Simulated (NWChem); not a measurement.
```csv
,SMILES,formula,geometry optimised at
A,O[Si]I,"SiHOI, singlet",PBE0/def2-SVP
B,C[SiH2]CF,C2H7FSi,PBE-D3(BJ)/def2-SVP
C,[Rb][I],RbI,PBE0/def2-SVP
D,[SiH3][Pb][SiH3],"PbSi2H6, singlet",PBE-D3(BJ)/def2-SVP
```

Rank by dipole moment, lowest first, as NWChem gives it at LC-wPBE (HJS exchange hole, range parameter 0.4 per bohr)/def2-SVP; def2 core potentials past Kr. Flexible species stand in one conformer each, which need not be the lowest.

B (1.47 D), D (2.31 D), A (3.20 D), C (12.36 D)
